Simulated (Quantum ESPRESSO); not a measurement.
## Electric field gradients in Cs₂KScI₆

```
CELL_PARAMETERS angstrom
      0.00000     6.29380     6.29380
      6.29380     0.00000     6.29380
      6.29380     6.29380     0.00000
ATOMIC_POSITIONS crystal
  K  0.50000 0.50000 0.50000
  Cs 0.75000 0.75000 0.75000
  Cs 0.25000 0.25000 0.25000
  Sc 0.00000 0.00000 0.00000
  I  0.76997 0.23003 0.23003
  I  0.23003 0.76997 0.76997
  I  0.23003 0.76997 0.23003
  I  0.76997 0.23003 0.76997
  I  0.23003 0.23003 0.76997
  I  0.76997 0.76997 0.23003
```
Geometry: a computed entry of the Materials Project; it was not checked against measured cells. It is Cs2KScI6 in Fm-3m; whether this form has been observed was not checked. Stability against distortions was not tested. The run has no spin polarisation.

Convention: |Vzz| is the largest principal value, η_Q = (Vxx − Vyy)/Vzz, |C_Q| = |eQVzz/h|. Cores are frozen. I had no test against all-electron runs. Spin–orbit coupling is left out, a limit on I.

Quadrupole moments taken as inputs (sizes, barn, from the tables of PySCF and pymatgen): ³⁹K 0.0585, ¹³³Cs 0.00343, ⁴⁵Sc 0.22, ¹²⁷I 0.696.

Question: What do the calculations give at each independent site (field gradients by PBE PAW (JTH datasets; density from pw.x of a modified build of Quantum ESPRESSO, gradients reconstructed from it by a script), 20 Ha, k-mesh 3×3×3 through Γ)?

Answer: 
```tsv
site	site symmetry	Vzz (a.u.)	η_Q	∣C_Q∣ (MHz)
K (atom 1)	m-3m	0	–	0 (³⁹K)
Cs (atoms 2, 3)	-43m	0	–	0 (¹³³Cs)
Sc (atom 4)	m-3m	0	–	0 (⁴⁵Sc)
I (atoms 5, 6, 7, 8, 9, 10)	4mm	2.080	0.00	340 (¹²⁷I)
```
